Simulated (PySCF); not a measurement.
Constitutional and geometric isomers with formula C2H6N2O. Isolated molecules, 0 K electronic values unless said otherwise. One relaxed conformer stands for each flexible species; it need not be the lowest. Strings in code marks are SMILES.

Calculation: PBE-D3(BJ)/def2-TZVP // r2SCAN-D4/def2-TZVP run with PySCF. All candidates: neutral, multiplicity 1. Excitations are Tamm–Dancoff values on a coarser integration grid. The basis has no diffuse functions, so Rydberg states are missing or too high.

```
Quantity                Value
-------------------  --------
LUMO                 -0.52 eV
T1 excitation (TDA)   4.58 eV
S1 excitation (TDA)   5.55 eV
```

Identify which member has these values.
A. `[H]/N=C(\N)CO` (N–C–C–O torsion -159°, C–C–O–H torsion 72°)
B. `[H]/N=C/OCN`
C. `N/C=N/CO` (C–N–C–O torsion 116°, N–C–O–H torsion 46°)
D. `NC/N=C/O`

C, `N/C=N/CO` (C–N–C–O torsion 116°, N–C–O–H torsion 46°). The others give `[H]/N=C/OCN`: -0.32 eV, 5.17 eV, 5.54 eV; `NC/N=C/O`: -0.73 eV, 4.66 eV, 5.20 eV; `[H]/N=C(\N)CO` (N–C–C–O torsion -159°, C–C–O–H torsion 72°): -0.40 eV, 4.75 eV, 5.53 eV
